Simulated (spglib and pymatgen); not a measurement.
Space group Fd-3m, origin choice 1 (No. 227); a = b = c = 7.6062 Å, α = β = γ = 90.00°

| atom | site | symmetry | x | y | z |
|---|---|---|---|---|---|
| Er | 8b | -43m | 0.5000 | 0.5000 | 0.5000 |
| Pt | 16c | .-3m | 0.1250 | 0.1250 | 0.1250 |

Question: Decompose the zone-centre vibrations into irreducible representations and say which are IR or Raman active.

Answer: Point group m-3m, 6 atoms in the primitive cell, 18 modes. Γ = T2g + A2u + Eu + 3T1u + T2u. Acoustic: T1u. IR active: 2T1u. Raman active: T2g. Silent: A2u + Eu + T2u. (Labels as in phonopy's character tables, standard setting.)

Structure: Materials Project mp-480, relaxed with DFT. By spglib and pymatgen, symprec 0.01 Å.
